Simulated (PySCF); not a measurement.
Gas-phase reaction: 2 SnHF3 → 2 SnF2 + H2 + F2

Energies from PySCF, thermal terms from the rigid-rotor harmonic-oscillator model, ideal gas at 1 bar. † marks an energy on the PBE0/def2-TZVP geometry and frequencies; other levels use their own. MP2 and CCSD(T) freeze the core. All species are closed-shell singlets. Sn: scalar-relativistic def2 core potential, no spin-orbit coupling. SnHF3: computed as isolated molecules; such fragments, hydroxides, amides, oligomers or adducts are transient or little studied in the gas. MP2 isn't extrapolated to the basis-set limit; its ΔH°(298 K) is 583.0 kJ in def2-SVP and 550.6 kJ in def2-TZVPP. CCSD(T) isn't extrapolated to the basis-set limit; its ΔH°(298 K) is 526.0 kJ in def2-SVP and 537.9 kJ in def2-TZVPP. The harmonic model lacks anharmonicity and excited electronic states, which grow with temperature; levels with a mode under 35 cm⁻¹ are left out.

ΔH° and ΔS° at 298 K: CCSD(T)/def2-SVP† 526 kJ, 272 J/K; M06-2X/def2-TZVP† 576 kJ, 272 J/K; MP2/def2-SVP† 583 kJ, 272 J/K; PBE/def2-SVP 445 kJ, 269 J/K; PBE/def2-TZVP† 460 kJ, 272 J/K.

With the heat capacities included, give log10 K (1 bar) at 500, 600, 1200, 1600, 2500 K from CCSD(T)/def2-SVP†, M06-2X/def2-TZVP†, MP2/def2-SVP†, PBE/def2-SVP, PBE/def2-TZVP†.


```json
[
 {"T (K)": "500", "CCSD(T)/def2-SVP†": "-40.8", "M06-2X/def2-TZVP†": "-46.0", "MP2/def2-SVP†": "-46.7", "PBE/def2-SVP": "-32.4", "PBE/def2-TZVP†": "-33.9"},
 {"T (K)": "600", "CCSD(T)/def2-SVP†": "-31.7", "M06-2X/def2-TZVP†": "-36.0", "MP2/def2-SVP†": "-36.6", "PBE/def2-SVP": "-24.7", "PBE/def2-TZVP†": "-25.9"},
 {"T (K)": "1200", "CCSD(T)/def2-SVP†": "-9.0", "M06-2X/def2-TZVP†": "-11.2", "MP2/def2-SVP†": "-11.5", "PBE/def2-SVP": "-5.7", "PBE/def2-TZVP†": "-6.2"},
 {"T (K)": "1600", "CCSD(T)/def2-SVP†": "-3.5", "M06-2X/def2-TZVP†": "-5.2", "MP2/def2-SVP†": "-5.4", "PBE/def2-SVP": "-1.1", "PBE/def2-TZVP†": "-1.4"},
 {"T (K)": "2500", "CCSD(T)/def2-SVP†": "2.2", "M06-2X/def2-TZVP†": "1.2", "MP2/def2-SVP†": "1.0", "PBE/def2-SVP": "3.7", "PBE/def2-TZVP†": "3.6"}
]
```
